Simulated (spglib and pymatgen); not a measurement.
Space group R-3m, hexagonal axes (No. 166); a = 3.9860 Å, b = 3.9860 Å, c = 30.9962 Å, α = 90.00°, β = 90.00°, γ = 120.00°

| atom | site | symmetry | x | y | z |
|---|---|---|---|---|---|
| Ce | 6c | 3m | 0.0000 | 0.0000 | 0.3810 |
| Zn | 6c | 3m | 0.0000 | 0.0000 | 0.1961 |
| P | 6c | 3m | 0.0000 | 0.0000 | 0.1137 |
| O | 6c | 3m | 0.0000 | 0.0000 | 0.3050 |

### Question
Which lines does a powder of this crystal give with Cu Kα radiation (λ = 1.54184 Å)?

### Answer
Simulated powder pattern, Cu Kα, λ = 1.54184 Å (kinematic, ideal powder, no thermal factors, no anomalous dispersion; the 30 strongest lines at most, above 1 %, up to 2θ = 90°):

```tsv
2θ (°)	d (Å)	I/Imax (%)	hkl
8.56	10.332	11	(0003)
25.87	3.444	14	(0009)
25.97	3.431	19	(1 0 -1 1)
26.45	3.369	17	(0 1 -1 2)
28.30	3.153	100	(1 0 -1 4)
29.62	3.016	79	(0 1 -1 5)
32.90	2.722	30	(1 0 -1 7)
34.73	2.583	34	(0 0 0 12)
34.81	2.577	15	(0 1 -1 8)
39.06	2.306	47	(1 0 -1 10)
41.36	2.183	10	(0 1 -1 11)
45.51	1.993	81	(1 1 -2 0)
48.87	1.864	9.8	(0 1 -1 14)
53.09	1.725	12	(1 1 -2 9)
54.30	1.689	24	(1 0 -1 16)
54.47	1.685	16	(0 2 -2 4)
55.25	1.663	14	(2 0 -2 5)
57.13	1.612	12	(0 1 -1 17)
57.29	1.608	6.2	(0 2 -2 7)
58.49	1.578	43	(1 1 -2 12)
61.49	1.508	11	(0 2 -2 10)
72.45	1.304	8.1	(1 0 -1 22)
73.48	1.289	9.5	(0 2 -2 16)
73.62	1.287	13	(2 1 -3 4)
74.29	1.277	12	(1 2 -3 5)
76.05	1.252	5.4	(2 1 -3 7)
79.75	1.203	10	(2 1 -3 10)
81.07	1.186	11	(1 1 -2 21)
84.13	1.151	13	(3 0 -3 0)
86.34	1.127	8.7	(0 1 -1 26)
```

The structure is the DFT-relaxed one (GGA, GGA+U or r2SCAN) of Materials Project entry mp-13207. (spglib and pymatgen; tolerance 0.01 Å.)
